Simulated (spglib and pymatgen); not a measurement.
Space group C2/c (No. 15); a = 9.958 Å, b = 5.505 Å, c = 5.507 Å, α = 90.00°, β = 123.44°, γ = 90.00°

```csv
atom,site,symmetry,x,y,z
W,4c,-1,0.2500,0.2500,0.0000
O,8f,1,0.2430,0.0139,0.2375
F,4e,2,0.0000,0.7311,0.2500
```

Q: Decompose the zone-centre vibrations into irreducible representations and say which are IR or Raman active.

A: Point group 2/m, 8 atoms in the primitive cell, 24 modes. Γ = 4Ag + 5Bg + 7Au + 8Bu. Acoustic: Au + 2Bu. IR active: 6Au + 6Bu. Raman active: 4Ag + 5Bg. Silent: none. (Labels as in phonopy's character tables, standard setting.)

Structure: Materials Project mp-765195, relaxed with DFT. By spglib and pymatgen, symprec 0.01 Å.
